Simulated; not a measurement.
Band structure of LiMg₆Mo (P1, 8 atoms in the cell).

```xyz
8
Lattice="4.9217 0.0000 0.0000 0.0000 3.0548 5.3333 0.0000 -3.0548 5.3333" Properties=species:S:1:pos:R:3 pbc="T T T"
Li     0.0294    -0.0275     9.8342
Mg     0.1742     1.4212     6.9089
Mg    -0.0353    -1.3907     7.2150
Mg     0.0490    -0.1382     4.5370
Mg     2.3988     1.5191     3.4469
Mg     2.4726    -1.5344     3.5050
Mg     2.4552     0.0936     0.8567
Mo     2.2995     0.0570     6.3625
```

Method: PBEsol, PAW files made with PBE (plane waves).

Settings: basis.ecutwfc = 420 eV; kpoints.mp_grid.grid = 3 3 3; hamiltonian.xc = pbesol; hamiltonian.pseudopotentials = {kind: paw} (the program's default PAW files); scf.occupations.method = fermi_dirac; scf.occupations.width = 0.05 eV; kpoints.band_path.npoints = 8.

The starting cell comes from a database of computed structures (which also holds hypothetical and non-ambient phases and stackings), without a prior relaxation at this level. Its atoms were displaced at random from the sites of space group no. 38. Spin polarisation is off.

Levels in eV from the Fermi level, bands 36 to 43:
```json
[
 {"point": "Γ", "36": "-1.43", "37": "-1.06", "38": "-0.56", "39": "-0.47", "40": "-0.06", "41": "0.85", "42": "0.89", "43": "1.92"},
 {"point": "X", "36": "-1.01", "37": "-0.94", "38": "0.56", "39": "0.91", "40": "1.02", "41": "1.27", "42": "1.32", "43": "1.61"},
 {"point": "S", "36": "-0.87", "37": "-0.60", "38": "0.17", "39": "0.44", "40": "0.94", "41": "1.64", "42": "1.74", "43": "2.06"},
 {"point": "R", "36": "-1.19", "37": "-1.12", "38": "-0.66", "39": "-0.20", "40": "0.30", "41": "0.77", "42": "0.93", "43": "3.01"},
 {"point": "A", "36": "-0.77", "37": "-0.53", "38": "-0.35", "39": "-0.25", "40": "0.25", "41": "0.90", "42": "2.18", "43": "2.26"},
 {"point": "Z", "36": "-0.80", "37": "-0.70", "38": "-0.55", "39": "-0.44", "40": "-0.20", "41": "-0.04", "42": "-0.02", "43": "1.32"},
 {"point": "Y", "36": "-0.86", "37": "-0.66", "38": "0.16", "39": "0.36", "40": "0.95", "41": "1.65", "42": "1.69", "43": "2.11"},
 {"point": "X1", "36": "-1.01", "37": "-0.94", "38": "0.56", "39": "0.91", "40": "1.02", "41": "1.27", "42": "1.32", "43": "1.61"},
 {"point": "A1", "36": "-0.77", "37": "-0.53", "38": "-0.35", "39": "-0.25", "40": "0.25", "41": "0.90", "42": "2.18", "43": "2.26"},
 {"point": "T", "36": "-1.23", "37": "-1.11", "38": "-0.58", "39": "-0.21", "40": "0.32", "41": "0.73", "42": "0.95", "43": "3.08"}
]
```

Bands cross the Fermi level along this path, so the cell is metallic at this level.

Keys are those of the program.
